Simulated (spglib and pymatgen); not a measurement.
# NbAlZn: one structure

```yaml
crystal:
  lattice:
    - [8.31295, 0.00000, 0.00000]
    - [0.00000, 2.53686, 4.33443]
    - [0.00000, -2.53686, 4.33443]
  atoms:
    - { symbol: Al, position: [0.24210, 0.99719, 0.99719] }
    - { symbol: Al, position: [0.75790, 0.99719, 0.99719] }
    - { symbol: Al, position: [0.50000, 0.83272, 0.34578] }
    - { symbol: Al, position: [0.50000, 0.34578, 0.83272] }
    - { symbol: Nb, position: [0.31466, 0.33496, 0.33496] }
    - { symbol: Nb, position: [0.68534, 0.33496, 0.33496] }
    - { symbol: Nb, position: [0.19095, 0.66350, 0.66350] }
    - { symbol: Nb, position: [0.80905, 0.66350, 0.66350] }
    - { symbol: Zn, position: [0.50000, 0.83329, 0.83329] }
    - { symbol: Zn, position: [0.00000, 0.17234, 0.65248] }
    - { symbol: Zn, position: [0.00000, 0.65248, 0.17234] }
    - { symbol: Zn, position: [0.00000, 0.17211, 0.17211] }
```

Give the reciprocal lattice vectors (with 2π) and the volume of the Brillouin zone.

rows in 1/Å:
```
 0.7558   0.0000   0.0000
 0.0000   1.2384   0.7248
 0.0000  -1.2384   0.7248
```

Zone volume 1.357 Å⁻³.

Reduce the Γ-centred 6×10×10 Monkhorst–Pack mesh by symmetry and time reversal: how many points are left?

124 of 600.

Coordinates from mp-1220408 of the Materials Project (computed, not measured). Analysis: spglib and pymatgen, 0.01 Å.
